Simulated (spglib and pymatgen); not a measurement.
La5Al2Ru3: one structure

```cif
data_Al8La20Ru12
_chemical_formula_sum 'La20 Al8 Ru12'
_space_group_name_H-M_alt 'I213'
_space_group_IT_number 199
_space_group_name_Hall 'I 2b 2c 3'
_cell_length_a 9.97466
_cell_length_b 9.97466
_cell_length_c 9.97466
_cell_angle_alpha 90.000
_cell_angle_beta 90.000
_cell_angle_gamma 90.000
loop_
_atom_site_label
_atom_site_type_symbol
_atom_site_symmetry_multiplicity
_atom_site_Wyckoff_symbol
_atom_site_fract_x
_atom_site_fract_y
_atom_site_fract_z
_atom_site_occupancy
La1 La 12 b 0.00000 0.25000 0.43990 1
La2 La 8 a 0.10557 0.10557 0.10557 1
Al1 Al 8 a 0.29334 0.29334 0.29334 1
Ru1 Ru 12 b 0.13279 0.50000 0.25000 1
```

Problem. Compute the powder pattern for Cu Kα radiation (λ = 1.54184 Å).

Solution. Simulated powder pattern, Cu Kα, λ = 1.54184 Å (kinematic, ideal powder, no thermal factors, no anomalous dispersion; the 30 strongest lines at most, above 1 %, up to 2θ = 90°):

```json
[
 {"2θ (°)": "17.78", "d (Å)": "4.987", "I/Imax (%)": "5.1", "hkl": "(200)"},
 {"2θ (°)": "21.83", "d (Å)": "4.072", "I/Imax (%)": "5.1", "hkl": "(211)"},
 {"2θ (°)": "25.25", "d (Å)": "3.527", "I/Imax (%)": "14", "hkl": "(220)"},
 {"2θ (°)": "28.29", "d (Å)": "3.154", "I/Imax (%)": "44", "hkl": "(310)+(301)"},
 {"2θ (°)": "31.06", "d (Å)": "2.879", "I/Imax (%)": "23", "hkl": "(222)"},
 {"2θ (°)": "33.62", "d (Å)": "2.666", "I/Imax (%)": "100", "hkl": "(321)+(312)"},
 {"2θ (°)": "38.28", "d (Å)": "2.351", "I/Imax (%)": "14", "hkl": "(411)+(330)"},
 {"2θ (°)": "40.44", "d (Å)": "2.230", "I/Imax (%)": "26", "hkl": "(402)+(420)"},
 {"2θ (°)": "42.51", "d (Å)": "2.127", "I/Imax (%)": "3.9", "hkl": "(332)"},
 {"2θ (°)": "44.50", "d (Å)": "2.036", "I/Imax (%)": "4.9", "hkl": "(422)"},
 {"2θ (°)": "46.42", "d (Å)": "1.956", "I/Imax (%)": "17", "hkl": "(413)+(501)"},
 {"2θ (°)": "50.09", "d (Å)": "1.821", "I/Imax (%)": "30", "hkl": "(512)+(521)"},
 {"2θ (°)": "51.85", "d (Å)": "1.763", "I/Imax (%)": "4.3", "hkl": "(440)"},
 {"2θ (°)": "53.57", "d (Å)": "1.711", "I/Imax (%)": "9.6", "hkl": "(433)+(503)"},
 {"2θ (°)": "56.91", "d (Å)": "1.618", "I/Imax (%)": "18", "hkl": "(532)+(523)"},
 {"2θ (°)": "58.52", "d (Å)": "1.577", "I/Imax (%)": "8.1", "hkl": "(620)+(602)"},
 {"2θ (°)": "60.12", "d (Å)": "1.539", "I/Imax (%)": "8.6", "hkl": "(514)+(541)"},
 {"2θ (°)": "61.68", "d (Å)": "1.504", "I/Imax (%)": "3.9", "hkl": "(622)"},
 {"2θ (°)": "64.75", "d (Å)": "1.440", "I/Imax (%)": "4.1", "hkl": "(444)"},
 {"2θ (°)": "66.26", "d (Å)": "1.411", "I/Imax (%)": "8.8", "hkl": "(543)+(550)"},
 {"2θ (°)": "67.74", "d (Å)": "1.383", "I/Imax (%)": "6.1", "hkl": "(640)+(604)"},
 {"2θ (°)": "69.21", "d (Å)": "1.357", "I/Imax (%)": "9.3", "hkl": "(712)+(552)"},
 {"2θ (°)": "70.67", "d (Å)": "1.333", "I/Imax (%)": "3.8", "hkl": "(642)+(624)"},
 {"2θ (°)": "72.12", "d (Å)": "1.310", "I/Imax (%)": "3.8", "hkl": "(730)+(703)"},
 {"2θ (°)": "74.97", "d (Å)": "1.267", "I/Imax (%)": "11", "hkl": "(723)+(651)"},
 {"2θ (°)": "77.79", "d (Å)": "1.228", "I/Imax (%)": "8.5", "hkl": "(714)+(741)"},
 {"2θ (°)": "79.19", "d (Å)": "1.210", "I/Imax (%)": "4.9", "hkl": "(802)+(644)"},
 {"2θ (°)": "80.58", "d (Å)": "1.192", "I/Imax (%)": "5.5", "hkl": "(653)+(635)"},
 {"2θ (°)": "83.34", "d (Å)": "1.160", "I/Imax (%)": "11", "hkl": "(705)+(750)"},
 {"2θ (°)": "86.09", "d (Å)": "1.129", "I/Imax (%)": "6.9", "hkl": "(725)+(752)"}
]
```

Coordinates from mp-1185199 of the Materials Project (computed, not measured). Worked out with spglib and pymatgen to 0.01 Å.
